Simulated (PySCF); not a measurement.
Gas-phase reaction: 5 SiHF = 2 SiHF2 + SiH3F + 2 Si

Energies from PySCF, thermal terms from the rigid-rotor harmonic-oscillator model, ideal gas at 1 bar. † marks an energy on the PBE0/def2-TZVP geometry and frequencies; other levels use their own. Open shells (unrestricted): SiHF2 (multiplicity 2), Si (multiplicity 3); the rest are closed-shell singlets. Spin-orbit splitting is ignored; it lowers the true energy and changes the entropy of Si. SiHF, SiHF2: computed as isolated molecules; such fragments, hydroxides, amides, oligomers or adducts are transient or little studied in the gas.

LDA/def2-TZVP† gives ΔH°(298 K) = 180 kJ.

Q: What do PBE/def2-SVP, BLYP/def2-TZVP†, r2SCAN/def2-TZVP† give?

A: PBE/def2-SVP: 145 kJ; BLYP/def2-TZVP†: 187 kJ; r2SCAN/def2-TZVP†: 43 kJ. For scale, ΔH°(298 K) is 180 kJ at this level, 203 kJ at ωB97M-V/def2-TZVP†, and runs from -121 to 382 kJ over the 20 levels computed.
